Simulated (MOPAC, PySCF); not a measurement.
Constitutional and geometric isomers with formula H6N2Si2. All species are isolated molecules in the gas phase. One relaxed conformer stands for each flexible species; it need not be the lowest. Strings in code marks are SMILES.

Quantity: vertical ionisation energy (energy after one electron is removed minus that of the parent at the parent's geometry), in eV.

Level 1: B3LYP/6-31G* // PBE-D3(BJ)/def2-TZVP (PySCF)
Level 2: PBE/6-31G* // PBE-D3(BJ)/def2-TZVP (PySCF)
Level 3: minus the HOMO energy of B3LYP/6-31G* // PBE-D3(BJ)/def2-TZVP (PySCF)
Level 4: minus the HOMO energy of PM6 // PBE-D3(BJ)/def2-TZVP (MOPAC)

```json
[
 {"species": "`[H]/N=[Si](/N)[SiH3]`", "level 1": "8.65", "level 2": "8.43", "level 3": "?", "level 4": "8.54"},
 {"species": "`[H]/N=[SiH]/N[SiH3]` (N–Si–N–Si torsion 180°)", "level 1": "?", "level 2": "8.62", "level 3": "6.43", "level 4": "9.43"},
 {"species": "`N/[SiH]=N/[SiH3]`", "level 1": "?", "level 2": "8.59", "level 3": "6.57", "level 4": "9.66"}
]
```

Task: Fill in the missing entries.

Result: 
- `[H]/N=[Si](/N)[SiH3]`, level 3: 6.16
- `[H]/N=[SiH]/N[SiH3]` (N–Si–N–Si torsion 180°), level 1: 8.70
- `N/[SiH]=N/[SiH3]`, level 1: 8.78
